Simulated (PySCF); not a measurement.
Br3Si, SMILES [Si](Br)(Br)Br, multiplicity 2. Geometry: PBE-D3(BJ)/def2-SVP. The isomer is the one that the SMILES or the coordinates give; other isomers of the formula were not compared.

**Question.** Give the equilibrium geometry at PBE-D3(BJ)/def2-SVP (PySCF confirms it by a frequency run) as a Z-matrix, and its point group. (An estimate is asked for; the answer gives what the named calculation found.)

**Answer.** point group C3v.
```
Si
Br 1 2.2475
Br 1 2.2475 2 109.86
Br 1 2.2475 2 109.86 3 120.97
```
Charge 0, spin multiplicity 2.
